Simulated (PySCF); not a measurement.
Job for PySCF: R-MP2/6-31G* on C2H6GeO (SMILES C=[CH][GeH2][OH]).

```python
from pyscf import gto, scf, dft, mp
from pyscf.data.elements import chemcore

mol = gto.M(
    atom='''
    C    -1.71979417    0.27604490   -0.41544310
    C    -0.77323609   -0.49150122    0.11610440
    Ge    0.98196187    0.19806083    0.59606445
    O     2.25729370   -0.66069644   -0.33665253
    H    -1.56310753    1.33352484   -0.60345718
    H    -2.69659048   -0.11334236   -0.68426577
    H    -0.97698540   -1.54497621    0.28552188
    H     1.37008181   -0.09297790    2.05209544
    H     1.01110458    1.70932024    0.27646782
    H     2.10927170   -0.61345670   -1.28643539
    ''',
    basis='6-31g*',
    cart=True,
    charge=0, spin=0, verbose=3, max_memory=1800)
mf = scf.RHF(mol)
mf.conv_tol = 1e-8
mf.max_cycle = 100
mf.kernel()
if not mf.converged:
    mf = mf.newton().run(mf.mo_coeff, mf.mo_occ)
pt = mp.MP2(mf, frozen=chemcore(mol)).run()
```

Program output:

```
converged SCF energy = -2229.14792303961
E(RMP2) = -2229.83630520875  E_corr = -0.688382169134832
E(SCS-RMP2) = -2229.80946027403  E_corr = -0.661537234418357
```

The run converged.

Cost: very roughly 3.0 core-seconds.
